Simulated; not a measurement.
Input and output of a self-consistent single point for SrCu₄Ag (Cmmm, 6 atoms in the cell) (unnamed code).

Computed with PBEsol, default PAW files made with PBE (plane waves; the unnamed code).

```xyz
6
Lattice="2.5112 -4.9433 0.0000 2.5112 4.9433 0.0000 0.0000 0.0000 4.1783" Properties=species:S:1:pos:R:3 pbc="T T T"
Sr     2.5112     0.0000     0.0000
Cu     2.5112     3.0438     0.0000
Cu     2.5112    -3.0438     0.0000
Cu     1.2556     2.4717     2.0892
Cu     1.2556    -2.4717     2.0892
Ag     0.0000     0.0000     2.0892
```

Reference input (self-consistent single point, DFT, PBEsol, plane waves, default PAW files made with PBE): basis.ecutwfc = 30.9 Ry; kpoints.mp_grid.grid = 4 4 5; hamiltonian.xc = pbesol; hamiltonian.pseudopotentials = {kind: paw} (the program's default PAW files); scf.occupations.method = methfessel_paxton; scf.occupations.width = 0.01 Ry. This run's input differs from it in these lines:

Input for the unnamed code:
```diff
@@ -14,3 +14,3 @@
 basis:
-  ecutwfc: 30.9 Ry
+  ecutwfc: 27.9 Ry
 kpoints:
```

Output (repeated stretches shortened):

```
SCF iter   1: F=—  HF=-37369.830080 eV  |F-HF|=—  |Δ(HF+E_count)|=         —  Δρ=1.49e-2  dr2=1.37e-1  ethr=1.77e-3  ⟨swp⟩=7.2  Hψ=5430  notcnv=0  defer=9
all-band conjugate gradients solve this SCF's bands
preconditioner: auto → LDOS
SCF iter   2: F=—  HF=-37370.093800 eV  |F-HF|=—  |Δ(HF+E_count)|=   2.64e-1  S|Δr|=    0.00e0  Δρ=4.65e-2  dr2=1.29e0  ethr=1.31e-4  ⟨swp⟩=2.0  Hψ=2774  notcnv=0  defer=82
   [... lines left out ...]
SCF iter   8: F=—  HF=-37369.800616 eV  |F-HF|=—  |Δ(HF+E_count)|=   6.80e-6  S|Δr|=    0.00e0  Δρ=2.48e-5  dr2=1.86e-6  ethr=2.64e-8  ⟨swp⟩=2.0  Hψ=1745  notcnv=0  defer=16
SCF iter   9: F=—  HF=-37369.800616 eV  |F-HF|=—  |Δ(HF+E_count)|=   3.55e-7  S|Δr|=    0.00e0  Δρ=2.35e-5  dr2=6.54e-7  ethr=1.77e-9  ⟨swp⟩=2.0  Hψ=1875  notcnv=0  defer=16
SCF iter  10: F=-37369.800616 eV  HF=-37369.800616 eV  |F-HF|=3.27e-8  |Δ(HF+E_count)|=   1.46e-7  S|Δr|=    0.00e0  Δρ=7.64e-6  dr2=4.49e-8  ethr=9.52e-11  ⟨swp⟩=8.9  Hψ=6209  notcnv=0
SCF 1 converged in 10 iterations: F = -37369.800616 eV  dr2 = 4.49e-8
Stability not checked (fill_not_monotonic)
Free energy (F): -37369.800616 eV
Internal energy: -37369.807775 eV  (E = F + TS)
E sigma→0 (E₀):  -37369.802405 eV
Entropy (-TS):   0.007159 eV (1.193 meV/atom)
Fermi energy:    13.003460 eV
--- Forces (eV/Å), atoms counted from 1 ---
  atom   1  Sr     0.00000000     0.00000000     0.00000000
  atom   2  Cu     0.00000000     0.02826942     0.00000000
  atom   3  Cu     0.00000000    -0.02826942     0.00000000
  atom   4  Cu     0.00000000     0.00000000     0.00000000
  atom   5  Cu     0.00000000     0.00000000     0.00000000
  atom   6  Ag    -0.00000000     0.00000000     0.00000000
--- Stress (GPa, compression-positive) ---
       -4.561264       0.000000       0.000000
        0.000000      -3.196490       0.000000
        0.000000       0.000000      -4.333778
  P = ⅓ Tr σ = -4.0305 GPa (-40.305 kbar)
  The stress holds the Pulay correction. Without it, at fixed plane waves, as pw.x and ABINIT print it: P = -4.2204 GPa
```

The run converged in 10 iterations. Against the reference run the free energy goes up by 1.2 meV/atom, the pressure hardly changes (-4.04 to -4.03 GPa) and the largest force stays at 0.028 eV/Å.

The starting cell comes from a database of computed structures (which also holds hypothetical and non-ambient phases and stackings), without a prior relaxation at this level. Spin polarisation is off. The unnamed code's pressure includes its estimate of the finite-basis (Pulay) stress. The cutoff lies below the one recommended for these files.
